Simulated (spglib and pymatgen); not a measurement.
## RbHg$_{11}$ in Pm-3m

```cif
data_Hg33Rb3
_chemical_formula_sum 'Rb3 Hg33'
_space_group_name_H-M_alt 'Pm-3m'
_space_group_IT_number 221
_space_group_name_Hall '-P 4 2 3'
_cell_length_a 10.21882
_cell_length_b 10.21882
_cell_length_c 10.21882
_cell_angle_alpha 90.000
_cell_angle_beta 90.000
_cell_angle_gamma 90.000
loop_
_atom_site_label
_atom_site_type_symbol
_atom_site_symmetry_multiplicity
_atom_site_Wyckoff_symbol
_atom_site_fract_x
_atom_site_fract_y
_atom_site_fract_z
_atom_site_occupancy
Rb1 Rb 3 d 0.00000 0.00000 0.50000 1
Hg1 Hg 1 b 0.50000 0.50000 0.50000 1
Hg2 Hg 8 g 0.15283 0.15283 0.15283 1
Hg3 Hg 12 j 0.26750 0.26750 0.50000 1
Hg4 Hg 12 i 0.00000 0.34525 0.34525 1
```

Problem. Decompose the zone-centre vibrations into irreducible representations and say which are IR or Raman active.

Solution. Point group m-3m, 36 atoms in the primitive cell, 108 modes. Γ = 3A1g + 2A2g + 5Eg + 5T1g + 6T2g + 3A2u + 3Eu + 11T1u + 6T2u. Acoustic: T1u. IR active: 10T1u. Raman active: 3A1g + 5Eg + 6T2g. Silent: 2A2g + 5T1g + 3A2u + 3Eu + 6T2u. (Labels as in phonopy's character tables, standard setting.)

Coordinates from mp-11953 of the Materials Project (computed, not measured). Analysis: spglib and pymatgen, 0.01 Å.
